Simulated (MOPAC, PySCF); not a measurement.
Series formyl-X, proton added: substituent effects on one reactive site. Gas-phase values, no solvent. One relaxed conformer stands for each flexible species; it need not be the lowest. The site is fixed along the series; a substituent can offer a better one. Strings in code marks are SMILES.

Quantity: vertical ionisation energy (energy after one electron is removed minus that of the parent at the parent's geometry), in eV.

Level 1: TPSSh-D3(BJ)/def2-TZVP (PySCF)
Level 2: minus the HOMO energy of HF/3-21G // TPSSh-D3(BJ)/def2-TZVP (PySCF)
Level 3: minus the HOMO energy of HF/6-31G* // TPSSh-D3(BJ)/def2-TZVP (PySCF)
Level 4: minus the HOMO energy of PM6 // TPSSh-D3(BJ)/def2-TZVP (MOPAC)

```
species                                   level 2  level 3  level 4
----------------------------------------  -------  -------  -------
`[H]/[O+]=C\C=O` (O–C–C–O torsion 180°)     19.17    19.11    16.41
`[H]/[O+]=[CH]\[GeH3]`                      18.59    18.59    17.05
`[H]/[O+]=C\[SeH]` (O–C–Se–H torsion 0°)    16.87    16.76    14.94
`[H]/[O+]=C\[SiH3]`                         19.09    19.04    16.43
`[H]/[O+]=C/SC` (C–S–C–O torsion 0°)        16.83    16.72    15.29
`[H]/[O+]=C\C#C`                            18.14    17.85    17.67
```

Q: What does level 1 give for each?

A: 
- `[H]/[O+]=C\C=O` (O–C–C–O torsion 180°): 17.15
- `[H]/[O+]=[CH]\[GeH3]`: 17.57
- `[H]/[O+]=C\[SeH]` (O–C–Se–H torsion 0°): 16.79
- `[H]/[O+]=C\[SiH3]`: 17.93
- `[H]/[O+]=C/SC` (C–S–C–O torsion 0°): 16.32
- `[H]/[O+]=C\C#C`: 17.59
